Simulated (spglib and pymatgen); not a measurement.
The cell below is in an arbitrary setting: basis, origin, orientation and order of atoms are not standard.

```yaml
crystal:
  lattice:
    - [-26.36650, 2.43339, 21.74628]
    - [-9.64946, -0.18725, 6.31700]
    - [1.78238, 0.40360, 2.11591]
  atoms:
    - { symbol: Mo, position: [0.59381, 0.64471, 0.62516] }
    - { symbol: Pd, position: [0.79422, 0.64471, 0.62516] }
    - { symbol: Pd, position: [0.39341, 0.64471, 0.62516] }
    - { symbol: Pd, position: [0.19559, 0.64471, 0.62516] }
    - { symbol: Pd, position: [0.99204, 0.64471, 0.62516] }
```

Q: What is the symmetry of this crystal? Give space group, standard cell and sites.

A: Trigonal, point group -3m, Pearson symbol hR5; the primitive cell holds 5 atoms. Sites, in one of the equivalent choices of origin:

Space group R-3m, hexagonal axes (No. 166); a = 2.796 Å, b = 2.796 Å, c = 34.264 Å, α = 90.00°, β = 90.00°, γ = 120.00°

| atom | site | symmetry | x | y | z |
|---|---|---|---|---|---|
| Mo | 3a | -3m | 0.0000 | 0.0000 | 0.0000 |
| Pd | 6c | 3m | 0.0000 | 0.0000 | 0.3982 |
| Pd | 6c | 3m | 0.0000 | 0.0000 | 0.2004 |

The structure is the DFT-relaxed one (GGA, GGA+U or r2SCAN) of Materials Project entry mp-1221442. By spglib and pymatgen, symprec 0.01 Å.
